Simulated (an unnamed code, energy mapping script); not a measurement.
# MnI: energy mapping under PBE+U (4 eV), part 2 of 3

Aim: the exchange couplings of MnI from the energies of a few collinear orders, and the ordering temperature that they give.

PBE with U = 4 eV on Mn d, ortho-atomic projectors; plane waves, U on orthogonalised atomic orbitals unless named otherwise, collinear spin, no spin–orbit coupling.

So far. Step 4 (Run 1 (parallel; cell A, 4 atoms)): The run ends ferromagnetic.

## (5) Order 2: compensated +−, cell A of 4 atoms

This order reverses 8 of the 12 neighbours at 5.21 Å and 0 of the 6 neighbours at 7.36 Å, counted for an average magnetic atom.

input.yaml

```yaml
crystal:
  lattice:
    - [0.0, -3.681062287, -3.681062287]
    - [0.0, 3.681062287, -3.681062287]
    - [7.362124574, 0.0, 0.0]
  atoms:
    - { symbol: Mn, position: [0.0, 0.5, 0.75], spin: 4.5 }
    - { symbol: Mn, position: [0.5, 0.0, 0.25], spin: -4.5 }
    - { symbol: I, position: [0.5, 0.5, 0.5] }
    - { symbol: I, position: [0.0, 0.0, 0.0] }
magnetization:
  spin_polarized: true
kpoints:
  mp_grid: { grid: [7, 7, 5] }
hamiltonian:
  xc: pbe
  hubbard:
    sites:
      - { species: Mn, l: d, u_eff: 4.0 }
      - { site: 0, l: d, u_eff: 4.0, starting_ns: [{ spin: up, occupation_matrix: mn1_major }, { spin: down, occupation_matrix: mn1_minor }] }
      - { site: 1, l: d, u_eff: 4.0, starting_ns: [{ spin: up, occupation_matrix: mn1_minor }, { spin: down, occupation_matrix: mn1_major }] }
    projectors: ortho-atomic
    occupation_matrices:
      mn1_major:
        matrix:
          - [0.999, 0.0, 0.0, 0.0, 0.0]
          - [0.0, 0.999, 0.0, 0.0, 0.0]
          - [0.0, 0.0, 0.999, 0.0, 0.0]
          - [0.0, 0.0, 0.0, 0.999, 0.0]
          - [0.0, 0.0, 0.0, 0.0, 0.999]
      mn1_minor:
        matrix:
          - [0.005, 0.0, 0.0, 0.0, 0.0]
          - [0.0, 0.021, 0.0, 0.0, 0.0]
          - [0.0, 0.0, 0.021, 0.0, 0.0]
          - [0.0, 0.0, 0.0, 0.005, 0.0]
          - [0.0, 0.0, 0.0, 0.0, 0.021]
scf:
  occupations: { method: fermi_dirac, width: 0.05 }
output:
  eigenvalues: true
  write_density: true
  write_potential: true
  elf: true
  volumetric_format: npy
```

On the command line:

```
dft run input.yaml --threads 4 --pin off --max-ram 8192MiB --backend cpu --events-out ev --progress --plain --runs-dir out
```

Numbers of over 12 decimals in the logs are rounded to 6 here.

The program printed:

```text
[...]
Crystal: 4 atoms, lattice volume = 199.517 Å³
Basis set: ecut = 420 eV, 3881 PW (Γ)
Bands: 44, of which v1, the nominal top of the filled ones, is band 32 counted from 1 (31 counted from 0)
Symmetry: 8 space group operations
[...]
k-points: 30 of 245 (time reversal used)
[...]
Starting moments: Σ|m| = 9 μB on 2 of 4 sites
Starting magnetic order: antiferromagnet; a translation exchanges its spin sublattices: spin-degenerate at every k-point
[...]
SCF iter   1: F=—  HF=-22831.865882 eV  |F-HF|=—  |Δ(HF+E_count)|=         —  Δρ=1.80e-1 (↑1.80e-1 ↓1.80e-1)  dr2=2.48e2  dr2_m=1.64e1  M=0.000 μB ∫|m|=3.625 μB  β_m=0.30  ethr=3.10e-3  ⟨swp⟩=6.8  Hψ=5345  notcnv=0  defer=21
[...]
SCF iter  11: F=-22819.829128 eV  HF=-22819.829128 eV  |F-HF|=5.02e-9  |Δ(HF+E_count)|=   2.60e-7  Δρ=1.41e-6 (↑1.41e-6 ↓1.41e-6)  dr2=1.94e-9  dr2_m=2.88e-9  M=0.000 μB ∫|m|=11.396 μB  ethr=1.56e-10  ⟨swp⟩=13.3  Hψ=5934  notcnv=0
SCF 1 converged in 11 iterations: F = -22819.829128 eV  dr2 = 1.94e-9
[...]
SCF converged after 11 iterations
Magnetization: 0.0000 μB (32.0000 up, 32.0000 down)
Absolute magnetization: 11.3893 μB (∫|ρ↑−ρ↓|, with the PAW one-centre terms)
[...]
Per-site moments (μB) at R_I (Å): [(5.161036, 1.315006), (-5.161036, 1.315006), (-4.839426758099164e-16, 1.315006), (5.368671009168229e-16, 1.315006)]
Free energy (F): -22819.829128 eV
[...]
Internal energy: -22819.827797 eV  (E = F + TS)
E sigma→0 (E₀):  -22819.828463 eV
Entropy (-TS):   -0.001331 eV (-0.333 meV/atom)
Fermi energy:    4.716845 eV
[...]
--- Specified on-site occupations, and those of the state reported ---
  electrons in the specified blocks: 10.1360 specified, 10.1806 found
[...]
--- Band table (eV; the first three rows and the last of 60) ---
  k-point 0 ↑: bands = [... 28 lower, 0.9913, 1.0074, 1.0074, 2.6470, 5.0744, 5.2973, 5.6483, 5.8674, ... 8 higher]
  k-point 1 ↑: bands = [... 28 lower, 0.7474, 0.9627, 0.9627, 2.9667, 5.0197, 5.4234, 5.6485, 5.8432, ... 8 higher]
  k-point 2 ↑: bands = [... 28 lower, 0.5651, 0.8695, 0.8695, 3.4953, 4.8525, 5.6276, 5.6489, 5.7578, ... 8 higher]
  k-point 29 ↓: bands = [... 28 lower, 0.3023, 0.4721, 0.5033, 4.5603, 5.4911, 5.5030, 5.6047, 5.6849, ... 8 higher]
Occupation matrices written to <dir>
```

Elapsed: 14 s, on 4 threads of Arm Neoverse V1, shared host; peak memory 0.77 GiB.

Spin moment in the sphere by atom:

```csv
atom,spin moment in the sphere (μB)
Mn1,5.16
Mn2,-5.16
I3,0.00
I4,0.00
```

The run ends antiferromagnetic, 63.24 meV a magnetic atom below the parallel order of its cell.

Spin density in the ac plane of the conventional cell at fractional y = 0.000, with atoms of I within 0.2 Å of it.

Ten even steps from '0' (-2.50 × 1e-2 e/Å³) to '9' (1.87 × 1e-2 e/Å³), each cell a mean:
```
740466555555555545893
534665555555666554576
567765445555666654445
677654444555667765444
566543345555567776555
555433456655556777655
554444567764445677665
555445677655444566665
555555664356754556665
555556640473985555555
555556640681995455555
555556652356975555655
555555676556544566665
554444567764345667665
555433456655456777665
555433345555567777655
566543345555667776545
677654444555667665434
556765555555666654456
532566555555565555796
860466555555555545990
```
Columns run along a (7.4 Å), rows up along c (7.4 Å), edges of the conventional cell, whose origin can differ from the input's. Atoms in or near the plane, at fractional coordinates: I at (0.50, 0.50), I at (0.00, 0.00).

ELF in the ac plane of the conventional cell at fractional y = 0.000, with atoms of I within 0.2 Å of it. It is the smooth field of the valence electrons, not physical close to the nuclei.

Ten even steps from '_' (0.00) to '@' (0.71), each cell a mean:
```
--++%%@@%%==..________________::**@@@@##--
**##@@@@##--..________________::++@@@@%%##
@@@@@@%%++::..______________....--##@@@@@@
@@@@%%++--......__________......::==##@@@@
##**==::::........::::::::........::--++##
--::........::::==**##**++--::........::::
______......--++%%@@@@@@@@##==::......____
________..::++%%@@@@@@@@@@@@##--....______
________..--##@@@@##**##%%@@@@++::________
________..==%%@@%%++--==##@@@@**::________
________..++@@@@%%====--**@@@@##::________
________..==%%@@%%**==++##@@@@**::________
________..::**@@@@%%%%%%@@@@%%==..________
________..::==##@@@@@@@@@@%%++::....______
............::==**%%@@%%##++--::..........
++==::::......::::==++==--::........::--==
@@%%**==::......................::--++##%%
@@@@@@##==::..______________....::++%%@@@@
%%%%@@@@**::..________________..==%%@@@@%%
==**%%@@%%==..________________::**@@@@##++
++==%%@@%%==..________________::##@@@@**--
```
Columns run along a (7.4 Å), rows up along c (7.4 Å), edges of the conventional cell, whose origin can differ from the input's. Atoms in or near the plane, at fractional coordinates: I at (0.50, 0.50), I at (0.00, 0.00).

## (6) The same order with other settings

The input is changed once more, to see how this run answers a poor choice.

Edit input.yaml of step 5 so:

```diff
@@ -38,8 +38,4 @@
 scf:
-  occupations: { method: fermi_dirac, width: 0.05 }
+  max_iter: 50
 output:
   eigenvalues: true
-  write_density: true
-  write_potential: true
-  elf: true
-  volumetric_format: npy
```

The program printed:

```text
Error: YAML parse error: `scf.occupations.method` is required: fixed only where the cell keeps a band gap throughout the run, explicit beside scf.occupations.values (under evaluate: without them), else a smearing such as fermi_dirac (scf.occupations.width is optional; its entry in the input reference gives the default)
```

Wall time 0.03 s (4 threads); peak memory 0.027 GiB.

The run ended with an error.

The program's message: “Error: YAML parse error: `scf.occupations.method` is required: fixed only where the cell keeps a band gap throughout the run, explicit beside scf.occupations.values (under evaluate: without them), els …”

The change that led to it: scf.occupations = null.

## (7) Order 3: parallel, cell B of 4 atoms

A new cell needs its own zero of energy.

This run holds the same structure in another cell (c 7.362 → 9.017 Å, α 90.0 → 73.2°, β 90.0 → 73.2°, γ 90.0 → 60.0°).

input.yaml

```yaml
crystal:
  lattice:
    - [0.0, -3.681062287, -3.681062287]
    - [-3.681062287, 0.0, -3.681062287]
    - [3.681062287, 3.681062287, -7.362124574]
  atoms:
    - { symbol: Mn, position: [0.125, 0.125, 0.625], spin: 4.5 }
    - { symbol: Mn, position: [0.625, 0.625, 0.125], spin: 4.5 }
    - { symbol: I, position: [0.5, 0.5, 0.5] }
    - { symbol: I, position: [0.0, 0.0, 0.0] }
magnetization:
  spin_polarized: true
kpoints:
  mp_grid: { grid: [8, 8, 8] }
hamiltonian:
  xc: pbe
  hubbard:
    sites:
      - { species: Mn, l: d, u_eff: 4.0 }
      - { site: 0, l: d, u_eff: 4.0, starting_ns: [{ spin: up, occupation_matrix: mn1_major }, { spin: down, occupation_matrix: mn1_minor }] }
      - { site: 1, l: d, u_eff: 4.0, starting_ns: [{ spin: up, occupation_matrix: mn1_major }, { spin: down, occupation_matrix: mn1_minor }] }
    projectors: ortho-atomic
    occupation_matrices:
      mn1_major:
        matrix:
          - [0.999, 0.0, 0.0, 0.0, 0.0]
          - [0.0, 0.999, 0.0, 0.0, 0.0]
          - [0.0, 0.0, 0.999, 0.0, 0.0]
          - [0.0, 0.0, 0.0, 0.999, 0.0]
          - [0.0, 0.0, 0.0, 0.0, 0.999]
      mn1_minor:
        matrix:
          - [0.005, 0.0, 0.0, 0.0, 0.0]
          - [0.0, 0.021, 0.0, 0.0, 0.0]
          - [0.0, 0.0, 0.021, 0.0, 0.0]
          - [0.0, 0.0, 0.0, 0.005, 0.0]
          - [0.0, 0.0, 0.0, 0.0, 0.021]
scf:
  occupations: { method: fermi_dirac, width: 0.05 }
output:
  eigenvalues: true
```

The program printed:

```text
[...]
Crystal: 4 atoms, lattice volume = 199.517 Å³
Basis set: ecut = 420 eV, 3863 PW (Γ)
Bands: 44, of which v1, the nominal top of the filled ones, is band 32 counted from 1 (31 counted from 0)
Symmetry: 12 space group operations
[...]
k-points: 65 of 512 (time reversal used)
[...]
Starting moments: Σ|m| = 9 μB on 2 of 4 sites
[...]
k-point 0 ↑: bands = [... 28 lower, -2.8798, -2.8292, -0.8706, 0.8595, 0.8595, 1.1615, 1.1616, 1.1616, ... 8 higher]
  k-point 1 ↑: bands = [... 28 lower, -2.8808, -2.8432, -0.8153, 0.8703, 0.8703, 0.9740, 1.1491, 1.1491, ... 8 higher]
  k-point 2 ↑: bands = [... 28 lower, -2.8834, -2.8794, -0.6571, 0.6186, 0.9010, 0.9010, 1.1142, 1.1142, ... 8 higher]
  k-point 64 ↓: bands = [... 28 lower, 5.4239, 5.5528, 5.5970, 5.6209, 5.6881, 5.7004, 5.7959, 5.8272, ... 8 higher]
Occupation matrices written to <dir>
[key lines of the parts left out:]
SCF converged after 11 iterations
Magnetization: 11.7207 μB (37.8604 up, 26.1396 down)
Free energy (F): -22819.707229 eV
Fermi energy:    4.510597 eV
```

It took 38 s on 4 threads; peak memory 1.2 GiB.

The run ends ferromagnetic. For each magnetic atom its energy differs from the parallel run of the first cell by 1.20 meV, an error that one common reference would have brought in.

## (8) Order 4: compensated +−, cell B of 4 atoms

This order reverses 6 of the 12 neighbours at 5.21 Å and 6 of the 6 neighbours at 7.36 Å, counted for an average magnetic atom.

Edit input.yaml of step 7 so:

```diff
@@ -7,3 +7,3 @@
     - { symbol: Mn, position: [0.125, 0.125, 0.625], spin: 4.5 }
-    - { symbol: Mn, position: [0.625, 0.625, 0.125], spin: 4.5 }
+    - { symbol: Mn, position: [0.625, 0.625, 0.125], spin: -4.5 }
     - { symbol: I, position: [0.5, 0.5, 0.5] }
@@ -20,3 +20,3 @@
       - { site: 0, l: d, u_eff: 4.0, starting_ns: [{ spin: up, occupation_matrix: mn1_major }, { spin: down, occupation_matrix: mn1_minor }] }
-      - { site: 1, l: d, u_eff: 4.0, starting_ns: [{ spin: up, occupation_matrix: mn1_major }, { spin: down, occupation_matrix: mn1_minor }] }
+      - { site: 1, l: d, u_eff: 4.0, starting_ns: [{ spin: up, occupation_matrix: mn1_minor }, { spin: down, occupation_matrix: mn1_major }] }
     projectors: ortho-atomic
```

The program printed:

```text
[...]
Crystal: 4 atoms, lattice volume = 199.517 Å³
Basis set: ecut = 420 eV, 3863 PW (Γ)
Bands: 44, of which v1, the nominal top of the filled ones, is band 32 counted from 1 (31 counted from 0)
Symmetry: 6 space group operations
[...]
k-points: 65 of 512 (time reversal used)
[...]
Starting moments: Σ|m| = 9 μB on 2 of 4 sites
[...]
k-point 0 ↑: bands = [... 28 lower, 1.0010, 1.0505, 1.0505, 2.5350, 4.5085, 5.6431, 5.6431, 5.8075, ... 8 higher]
  k-point 1 ↑: bands = [... 28 lower, 0.9031, 1.0462, 1.0462, 2.6303, 4.5158, 5.6441, 5.6441, 5.7897, ... 8 higher]
  k-point 2 ↑: bands = [... 28 lower, 0.7434, 1.0354, 1.0354, 2.8394, 4.5320, 5.6466, 5.6466, 5.7430, ... 8 higher]
  k-point 64 ↓: bands = [... 28 lower, 0.4061, 0.5669, 0.6663, 4.2818, 5.4584, 5.4939, 5.6710, 5.6950, ... 8 higher]
Occupation matrices written to <dir>
[key lines of the parts left out:]
SCF converged after 11 iterations
Magnetization: 0.0000 μB (32.0000 up, 32.0000 down)
Free energy (F): -22819.800918 eV
Fermi energy:    4.505108 eV
```

It took 20 s on 4 threads; peak memory 1.1 GiB; 77 s of CPU time.

The run ends antiferromagnetic, 49.69 meV a magnetic atom below the parallel order of its cell (energies taken at zero occupation width, not the printed F).

## (9) Parallel start in cell C (6 atoms)

The parallel order again, as the reference for this cell.

input.yaml

```yaml
crystal:
  lattice:
    - [0.0, -3.681062287, -3.681062287]
    - [-7.362124574, 0.0, 0.0]
    - [3.681062287, 7.362124574, -3.681062287]
  atoms:
    - { symbol: Mn, position: [0.166666667, 0.416666667, 0.333333333], spin: 4.5 }
    - { symbol: Mn, position: [0.833333333, 0.083333333, 0.666666667], spin: 4.5 }
    - { symbol: Mn, position: [0.5, 0.75, 0.0], spin: 4.5 }
    - { symbol: I, position: [0.666666667, 0.666666667, 0.333333333] }
    - { symbol: I, position: [0.333333333, 0.333333333, 0.666666667] }
    - { symbol: I, position: [0.0, 0.0, 0.0] }
magnetization:
  spin_polarized: true
kpoints:
  mp_grid: { grid: [7, 7, 7] }
hamiltonian:
  xc: pbe
  hubbard:
    sites:
      - { species: Mn, l: d, u_eff: 4.0 }
      - { site: 0, l: d, u_eff: 4.0, starting_ns: [{ spin: up, occupation_matrix: mn1_major }, { spin: down, occupation_matrix: mn1_minor }] }
      - { site: 1, l: d, u_eff: 4.0, starting_ns: [{ spin: up, occupation_matrix: mn1_major }, { spin: down, occupation_matrix: mn1_minor }] }
      - { site: 2, l: d, u_eff: 4.0, starting_ns: [{ spin: up, occupation_matrix: mn1_major }, { spin: down, occupation_matrix: mn1_minor }] }
    projectors: ortho-atomic
    occupation_matrices:
      mn1_major:
        matrix:
          - [0.999, 0.0, 0.0, 0.0, 0.0]
          - [0.0, 0.999, 0.0, 0.0, 0.0]
          - [0.0, 0.0, 0.999, 0.0, 0.0]
          - [0.0, 0.0, 0.0, 0.999, 0.0]
          - [0.0, 0.0, 0.0, 0.0, 0.999]
      mn1_minor:
        matrix:
          - [0.005, 0.0, 0.0, 0.0, 0.0]
          - [0.0, 0.021, 0.0, 0.0, 0.0]
          - [0.0, 0.0, 0.021, 0.0, 0.0]
          - [0.0, 0.0, 0.0, 0.005, 0.0]
          - [0.0, 0.0, 0.0, 0.0, 0.021]
scf:
  occupations: { method: fermi_dirac, width: 0.05 }
output:
  eigenvalues: true
```

The program printed:

```text
[...]
Crystal: 6 atoms, lattice volume = 299.275 Å³
Basis set: ecut = 420 eV, 5787 PW (Γ)
Bands: 66, of which v1, the nominal top of the filled ones, is band 48 counted from 1 (47 counted from 0)
Symmetry: 12 space group operations
[...]
k-points: 64 of 343 (time reversal used)
[...]
Starting moments: Σ|m| = 13.5 μB on 3 of 6 sites
[...]
k-point 0 ↑: bands = [... 44 lower, -2.7969, -0.7371, -0.7371, 0.1474, 0.1474, 0.6459, 0.6459, 1.1614, ... 14 higher]
  k-point 1 ↑: bands = [... 44 lower, -2.7961, -0.7640, -0.6749, 0.1752, 0.2361, 0.5395, 0.7647, 0.9014, ... 14 higher]
  k-point 2 ↑: bands = [... 44 lower, -2.8100, -0.7863, -0.5323, 0.2903, 0.4106, 0.4594, 0.4644, 0.8814, ... 14 higher]
  k-point 63 ↓: bands = [... 44 lower, 5.6007, 5.6007, 5.6043, 5.6354, 5.6354, 5.6989, 5.6989, 5.8191, ... 14 higher]
Occupation matrices written to <dir>
[key lines of the parts left out:]
SCF converged after 11 iterations
Magnetization: 17.5876 μB (56.7938 up, 39.2062 down)
Free energy (F): -34229.562313 eV
Fermi energy:    4.513765 eV
```

It took 1.8 min on 4 threads; peak memory 2.2 GiB.

The run ends ferromagnetic. For each magnetic atom its energy differs from the parallel run of the first cell by 0.37 meV, an error that one common reference would have brought in.

## (10) Run 6 (uncompensated ++−; cell C, 6 atoms)

This order reverses 6.67 of the 12 neighbours at 5.21 Å and 2.67 of the 6 neighbours at 7.36 Å, counted for an average magnetic atom.

Edit input.yaml of step 9 so:

```diff
@@ -8,3 +8,3 @@
     - { symbol: Mn, position: [0.833333333, 0.083333333, 0.666666667], spin: 4.5 }
-    - { symbol: Mn, position: [0.5, 0.75, 0.0], spin: 4.5 }
+    - { symbol: Mn, position: [0.5, 0.75, 0.0], spin: -4.5 }
     - { symbol: I, position: [0.666666667, 0.666666667, 0.333333333] }
@@ -23,3 +23,3 @@
       - { site: 1, l: d, u_eff: 4.0, starting_ns: [{ spin: up, occupation_matrix: mn1_major }, { spin: down, occupation_matrix: mn1_minor }] }
-      - { site: 2, l: d, u_eff: 4.0, starting_ns: [{ spin: up, occupation_matrix: mn1_major }, { spin: down, occupation_matrix: mn1_minor }] }
+      - { site: 2, l: d, u_eff: 4.0, starting_ns: [{ spin: up, occupation_matrix: mn1_minor }, { spin: down, occupation_matrix: mn1_major }] }
     projectors: ortho-atomic
```

The program printed:

```text
[...]
Crystal: 6 atoms, lattice volume = 299.275 Å³
Basis set: ecut = 420 eV, 5787 PW (Γ)
Bands: 66, of which v1, the nominal top of the filled ones, is band 48 counted from 1 (47 counted from 0)
Symmetry: 4 space group operations
[...]
k-points: 64 of 343 (time reversal used)
[...]
Starting moments: Σ|m| = 13.5 μB on 3 of 6 sites
[...]
k-point 0 ↑: bands = [... 44 lower, 0.5856, 0.6484, 1.0459, 1.0466, 1.0704, 2.4323, 4.3729, 5.3242, ... 14 higher]
  k-point 1 ↑: bands = [... 44 lower, 0.5266, 0.7145, 0.8832, 1.0179, 1.0651, 2.6093, 4.3066, 5.3072, ... 14 higher]
  k-point 2 ↑: bands = [... 44 lower, 0.4640, 0.5748, 0.7958, 0.9363, 1.0502, 2.9691, 4.1254, 5.2383, ... 14 higher]
  k-point 63 ↓: bands = [... 44 lower, 4.0284, 5.2552, 5.4769, 5.5374, 5.5666, 5.6368, 5.6392, 5.6975, ... 14 higher]
Occupation matrices written to <dir>
[key lines of the parts left out:]
SCF converged after 13 iterations
Magnetization: 5.9920 μB (50.9960 up, 45.0040 down)
Free energy (F): -34229.728086 eV
Fermi energy:    4.633753 eV
```

Elapsed: 2.1 min, on 4 threads; peak memory 2.2 GiB.

The run ends ferrimagnetic, 58.42 meV a magnetic atom below the parallel order of its cell.

(Continued in part 3 of 3.)

[Logs and program files are shortened in this print: banners, set-up blocks, solver, clock and traceback lines can be left out without a mark of their own.]

[Logs are printed without paths, hosts, clocks, repeated set-up lines and the standing remarks that a program may print on its own settings, such as how far it seeks lower states.]

[Hosts, paths, dates, database ids (printed as entryN), source tags and the programs' standing remarks are cut or masked in the printed files.]

[Where a cell is said to come from a database of computed structures, the database is the Materials Project.]
